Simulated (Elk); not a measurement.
# Does EuNbTe3 carry moments in Elk?, part 3 of 3

Wanted: the moments of EuNbTe3 and the energy gained by spin polarisation.

Elk 11.2.3 (patched build); PBE; all-electron APW+lo, Dirac cores, scalar-relativistic bands.

So far. Step 2 (Order 1, typed as ferro +): After 28 cycles the largest moment stands at 6.80 μB. Step 3 (Order 2, typed as no spin polarisation): It lies 6199 meV a seeded atom over the first start.

**5. Orbital moments**

Level of this step: PBE; all-electron APW+lo, Dirac cores, scalar-relativistic bands with second-variational spin-orbit coupling (Elk).

Orbital moments arise only with spin–orbit coupling, and measured moments hold them.

The run goes on from the saved lowest state, with the moments along the z axis of the cell.

Contents of elk.in:

```
tasks
  1
  15

xctype
  20

rgkmax
  7.0

nempty
  14

swidth
  0.003

reducebf
  0.6

epsengy
  1e-05

maxscl
  100

lmaxi
  3

spinpol
  .true.

spinorb
  .true.

cmagz
  .true.

sppath
  './'

avec
  8.41595765698 0.00000000000 0.00000000000
  0.00000000000 8.41595765698 0.00000000000
  0.00000000000 0.00000000000 8.41595765698

atoms
  3
  'Eu.in'
  1
  0.5000000000 0.5000000000 0.5000000000   0.000000 0.000000 -0.000375
  'Nb.in'
  1
  0.0000000000 0.0000000000 0.0000000000   0.000000 0.000000 0.000000
  'Te.in'
  3
  0.5000000000 0.0000000000 0.0000000000   0.000000 0.000000 0.000000
  0.0000000000 0.5000000000 0.0000000000   0.000000 0.000000 0.000000
  0.0000000000 0.0000000000 0.5000000000   0.000000 0.000000 0.000000

ngridk
  4 4 4
```

The run is started by

```sh
OMP_NUM_THREADS=4 elk
```

Numbers of over 12 decimals in the logs are rounded to 6 here.

Output:

```text
Warning(linengy): could not find 2 linearisation energies in s.c. loop 2
Warning(linengy): could not find 2 linearisation energies in s.c. loop 3
Warning(linengy): could not find 2 linearisation energies in s.c. loop 4
Warning(linengy): could not find 2 linearisation energies in s.c. loop 5
Warning(linengy): could not find 2 linearisation energies in s.c. loop 6
Warning(linengy): could not find 2 linearisation energies in s.c. loop 7
Warning(linengy): could not find 2 linearisation energies in s.c. loop 8
Warning(linengy): could not find 2 linearisation energies in s.c. loop 9
Warning(linengy): could not find 2 linearisation energies in s.c. loop 10
Warning(linengy): could not find 2 linearisation energies in s.c. loop 11
Warning(linengy): could not find 2 linearisation energies in s.c. loop 12
Warning(linengy): could not find 2 linearisation energies in s.c. loop 13
Warning(linengy): could not find 2 linearisation energies in s.c. loop 14
Warning(gndstate): core states of species 3 leak from the muffin-tin :   0.7491380408E-02
Warning(chksvso): spin-orbit splittings by the second variation are low [figures from our tests cut]: local-orbitals by j (lorbdm 7 and 8, zora) mend levels alone
Warning(linengy): could not find 2 linearisation energies in s.c. loop 1

--- INFO.OUT ---
┌─────────────────────────┐
│ Elk code version 11.2.3 │
└─────────────────────────┘

All units are atomic (Hartree, Bohr, etc.)

┌──────────────────────────────────────────┐
│ Ground-state run resuming from STATE.OUT │
└──────────────────────────────────────────┘

Lattice vectors :
   8.415957657       0.000000000       0.000000000
   0.000000000       8.415957657       0.000000000
   0.000000000       0.000000000       8.415957657

Species : 1 (Eu)
 parameters loaded from : Eu.in
 name : europium
 nuclear charge    :   -63.00000000
 electronic charge :    63.00000000
 atomic mass :    277013.4259
 muffin-tin radius :    2.800000000
 number of radial points in muffin-tin :   1393
 inner part over the whole radius :   0.9899008687E-02
 number on inner part of muffin-tin    :    997
 approximate nuclear radius :   0.9548609764E-04
 number of mesh points to nuclear radius :    510
 atomic positions (lattice), magnetic fields (Cartesian) :
  1 :   0.00000000  0.00000000  0.00000000    0.00000000  0.00000000  0.00000000

Species : 2 (Nb)
 parameters loaded from : Nb.in
 name : niobium
 nuclear charge    :   -41.00000000
 electronic charge :    41.00000000
 atomic mass :    169357.9704
 muffin-tin radius :    2.078989414
 number of radial points in muffin-tin :   1193
 inner part over the whole radius :   0.9920638989E-02
 number on inner part of muffin-tin    :    843
 approximate nuclear radius :   0.8268951942E-04
 number of mesh points to nuclear radius :    424
 atomic positions (lattice), magnetic fields (Cartesian) :
  1 :   0.50000000  0.50000000  0.50000000    0.00000000  0.00000000  0.00000000

Species : 3 (Te)
 parameters loaded from : Te.in
 name : tellurium
 nuclear charge    :   -52.00000000
 electronic charge :    52.00000000
 atomic mass :    232600.5708
 muffin-tin radius :    2.078989414
 number of radial points in muffin-tin :   1193
 inner part over the whole radius :   0.9969834487E-02
 number on inner part of muffin-tin    :    846
 approximate nuclear radius :   0.8944870508E-04
 number of mesh points to nuclear radius :    436
 atomic positions (lattice), magnetic fields (Cartesian) :
  1 :   0.00000000  0.50000000  0.50000000    0.00000000  0.00000000  0.00000000
  2 :   0.50000000  0.00000000  0.50000000    0.00000000  0.00000000  0.00000000
  3 :   0.50000000  0.50000000  0.00000000    0.00000000  0.00000000  0.00000000

Total number of atoms per unit cell :    5
Total muffin-tin volume :    242.5108764
 ratio of muffin-tin to unit cell volume :   0.4068371431

Spin treatment :
 spin-polarised
 spin-orbit coupling
 global magnetic field (Cartesian) :    0.000000000       0.000000000       0.000000000
 collinear magnetisation in z-direction

Number of Bravais lattice symmetries :   48
Number of crystal symmetries         :    8
Crystal has inversion symmetry
Real symmetric eigensolver will be used

k-point grid :      4     4     4
k-point offset :    0.000000000       0.000000000       0.000000000
k-point set is reduced with full crystal symmetry group
Total number of k-points :       18

Muffin-tin radius times maximum |G+k| :    7.000000000
 using average radius
Maximum |G+k| for APW functions       :    3.148626603
Maximum (1/2)|G+k|²                   :    4.956924744
Maximum |G| for potential and density :    12.00000000
Constant for pseudocharge density :    8
 order of it for each species :   15  15  15
 order of it for pair densities of each species (exact exchange by exxq0 0: 15) :   15   8   8
Radial integration step length :    1

G-vector grid sizes :     35    35    35
Number of G-vectors :    17365

Maximum angular momentum used for
 APW functions            :    8
 outer part of muffin-tin :    6
 inner part of muffin-tin :    3

Number of empty states         :     70
Total number of valence states :    220
Total number of core states    :    182

Third-order local-orbitals added for an l without core states : T
Total number of local-orbitals :     97

Exchange-correlation functional :     20     0     0
 Perdew-Burke-Ernzerhof, Phys. Rev. Lett. 77, 3865 (1996)
 gradient requirement :    1
 generalised gradient approximation (GGA)

Smearing type :    3
 Fermi-Dirac
Smearing width :   0.3000000000E-02
Effective electronic temperature (K) :    947.3250744

Mixing type :    3
 Broyden mixing, J. Phys. A: Math. Gen. 17, L317 (1984)

Potential read in from STATE.OUT

┌──────────────────────────────┐
│ Self-consistent loop started │
└──────────────────────────────┘

[... earlier loops left out ...]

┌──────────────────┐
│ Loop number : 14 │
└──────────────────┘

Energies :
 Fermi                       :     0.582489
 sum of occupied eigenvalues :     -21250.808408520
 electron kinetic            :      37325.067783984
 core electron kinetic       :      36546.134078320
 Coulomb                     :     -71495.448436945
 Coulomb potential           :     -57410.388257909
 nuclear-nuclear             :     -3880.5879440705
 electron-nuclear            :     -77908.843550972
 Hartree                     :      10293.983058098
 Madelung                    :     -42790.254307990
 xc potential                :     -1164.9076990859
 xc effective B-field        :    -0.580237
 external B-field            :      0.000000
 exchange                    :     -878.27517252618
 correlation                 :     -14.383048965200
 electron entropic           :    -0.29926761529328E-02
 total energy                :     -35063.041867128
 (external B-field energy excluded from total)

Density of states at Fermi energy :    102.3762794
 (states/Hartree/unit cell)

Estimated indirect band gap :   0.1303392641E-02
 from k-point 10 to k-point 6
Estimated direct band gap   :   0.3746471417E-02
 at k-point 10

Charges :
 core                        :    182.0000000
 valence                     :    78.00000000
 interstitial                :    14.14371726
 muffin-tins (core leakage)
  species : 1 (Eu)
   atom 1                    :    61.44845511     (  0.1860075920E-04)
  species : 2 (Nb)
   atom 1                    :    38.73447797     (  0.5342410206E-04)
  species : 3 (Te)
   atom 1                    :    48.55775529     (  0.7491174864E-02)
   atom 2                    :    48.55775529     (  0.7491174864E-02)
   atom 3                    :    48.55783909     (  0.7491380408E-02)
 total in muffin-tins        :    245.8562827
 total calculated charge     :    259.9769445
 total charge                :    260.0000000
 error                       :   0.2305545151E-01

Moments :
 interstitial                :   0.1724811887
 muffin-tins
  species : 1 (Eu)
   atom 1                    :    6.754118632
  species : 2 (Nb)
   atom 1                    :   0.3977324799E-01
  species : 3 (Te)
   atom 1                    :  -0.4966908159E-02
   atom 2                    :  -0.4966908159E-02
   atom 3                    :  -0.4515434904E-02
 total in muffin-tins        :    6.779442629
 total moment                :    6.951923818

┌──────────────────────────────┐
│ Self-consistent loop stopped │
└──────────────────────────────┘

Warning : core states of species 3 leak from the muffin-tin :   0.7491380408E-02

Wrote STATE.OUT
```

It took 4 min on 4 threads of Arm Neoverse V1, shared host; peak memory 0.65 GiB.

Spin moment in the muffin-tin sphere by atom:

```csv
atom,spin moment in the muffin-tin sphere (μB)
Eu1,6.75
Nb2,0.04
Te3,0.00
Te4,0.00
Te5,0.00
```

This step gave:

```yaml
density_of_states_at_the_fermi_level: 3.762 states/eV/cell
moment_between_the_spheres: 0.1725 μB
magnetization: 6.952 μB
final_state: ferromagnetic
```

Orbital moment <L> in the sphere by atom:

```csv
atom,x (μB),y (μB),z (μB),size
Eu1,0.000,0.000,-0.118,0.118
Nb2,0.000,0.000,-0.001,0.001
Te3,0.000,0.000,-0.001,0.001
Te4,0.000,0.000,-0.001,0.001
Te5,0.000,0.000,-0.001,0.001
```

**6. Outcome**

| Property | Result |
| --- | --- |
| lower run | with moments |
| largest site moment | 6.80 μB |
| energy gained by spin polarisation | 6199 meV a seeded atom |
| with spin–orbit coupling: largest spin moment and its orbital moment | 6.75 and -0.118 μB |

In words: The crystal holds moments, up to 6.80 μB, and gains 6199 meV a seeded atom by them. The shell is near half filling, so the orbital moment is small beside the spin. A half-filled f shell should have none: without a U, f states near the Fermi level give this artefact. No antiferromagnetic order was tried, so the session says nothing on how the moments order. The f shell is half filled, so the spin-only picture is fair. Without a U the functional spreads the 4f electrons too much, so the state and its energies are unreliable. With a GGA and lmaxo under 10 this build's totals carry angular errors that reach some ten meV an atom in oxides, so smaller differences are in doubt. A linearisation energy was not found in some loops, which can move the energies.

[Logs and program files are shortened in this print: banners, set-up blocks, solver, clock and traceback lines can be left out without a mark of their own.]

[Logs are printed without paths, hosts, clocks, repeated set-up lines and the standing remarks that a program may print on its own settings, such as how far it seeks lower states.]

[Hosts, paths, dates, database ids (printed as entryN), source tags and the programs' standing remarks are cut or masked in the printed files.]

[Where a cell is said to come from a database of computed structures, the database is the Materials Project.]
